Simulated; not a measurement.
Series CXY, Y = H, computed as singlets and as triplets. Isolated molecules, 0 K electronic values unless said otherwise. One relaxed conformer stands for each flexible species; it need not be the lowest. Strings in code marks are SMILES.

Quantity: adiabatic spin-state energy, in eV. The DFT solution of `[CH2]`, `[CH]Cl`, `[CH]F` and `[CH]C` is unstable or spin-contaminated; the geometry comes from it. HF references are unrestricted for open shells and restricted for singlets. The restricted reference of `[CH2]`, `[CH]C`, `[CH]F`, `[CH]Cl` and `[CH]O` is unstable towards unrestricted orbitals.

Level 1: frozen-core CCSD(T)/6-31g // PBE0-D3(BJ)/def2-TZVP
Level 2: LC-ωPBE/cc-pVTZ // PBE0-D3(BJ)/def2-TZVP
Level 3: LDA/cc-pVTZ // PBE0-D3(BJ)/def2-TZVP
Level 4: r2SCAN/cc-pVTZ // PBE0-D3(BJ)/def2-TZVP

| species | level 1 | level 2 | level 3 | level 4 |
|---|---|---|---|---|
| `[CH]N`: multiplicity 3 minus multiplicity 1 | (withheld) | 1.22 | 1.52 | 1.13 |
| `[CH2]`: multiplicity 3 minus multiplicity 1 | -1.03 | (withheld) | (withheld) | -0.96 |
| `[CH]Cl`: multiplicity 3 minus multiplicity 1 | -0.273 | -0.154 | 0.158 | (withheld) |
| `[CH]F`: multiplicity 3 minus multiplicity 1 | 0.142 | (withheld) | 0.49 | 0.126 |
| `[CH]O`: multiplicity 3 minus multiplicity 1 | 0.410 | 0.59 | 0.85 | (withheld) |
| `[CH]C`: multiplicity 3 minus multiplicity 1 | -0.91 | -0.50 | -0.117 | -0.57 |

Q: What belongs in the gaps?

A: 
- `[CH]N`: multiplicity 3 minus multiplicity 1, level 1: 1.14
- `[CH2]`: multiplicity 3 minus multiplicity 1, level 2: -0.84
- `[CH2]`: multiplicity 3 minus multiplicity 1, level 3: -0.62
- `[CH]Cl`: multiplicity 3 minus multiplicity 1, level 4: -0.187
- `[CH]F`: multiplicity 3 minus multiplicity 1, level 2: 0.265
- `[CH]O`: multiplicity 3 minus multiplicity 1, level 4: 0.48
